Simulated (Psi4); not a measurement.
ethyl acetate (C4H8O2), singlet, geometry from GFN2-xTB, with bond 7-1 at 1.6 times its length. Base run: PBE0/3-21G in Psi4.

Geometry (Å):
```xyz
14

C      2.1514    -0.6551    -0.0648
C      1.3569     0.6272    -0.2666
O      0.0289     0.3542    -0.7174
C     -0.8823     0.0455     0.2122
C     -2.2133    -0.2588    -0.4244
O     -0.6569     0.0151     1.3926
H      1.4290    -1.6072     1.1992
H      2.1663    -1.2375    -0.9830
H      3.1712    -0.4109     0.2182
H      1.3028     1.1898     0.6713
H      1.8000     1.2469    -1.0488
H     -3.0145     0.0291     0.2498
H     -2.2760    -1.3316    -0.5977
H     -2.3019     0.2569    -1.3753
```
All else is at Psi4's defaults (density fitting, Cartesian functions).
Base energy -305.56645 Eh.

The base run was repeated with changes; each row names its change, and settings that it needs were set with it.

```csv
change,ΔE vs base (µEh),SCF cycles,grid points,basis functions
base,0.0,10,296413,70
guess = modhuckel,0.0,11,296413,70
e_convergence = 1e-4,0.0,10,296413,70
guess = sadno,0.0,11,296413,70
guess = huckel,0.0,11,296413,70
d_convergence = 1e-8,0.0,13,296413,70
guess = core,0.0,16,296413,70
guess = gwh,0.0,12,296413,70
basis_guess = sto-3g,0.0,8,296412,70
df_basis_scf = cc-pvtz-jkfit,116,10,296413,70
dft_spherical_points = 194,25.8,10,190495,70
damping_percentage = 50,-16.5,45,296413,70
dft_basis_tolerance = 1e-8,0.0,10,293226,70
```
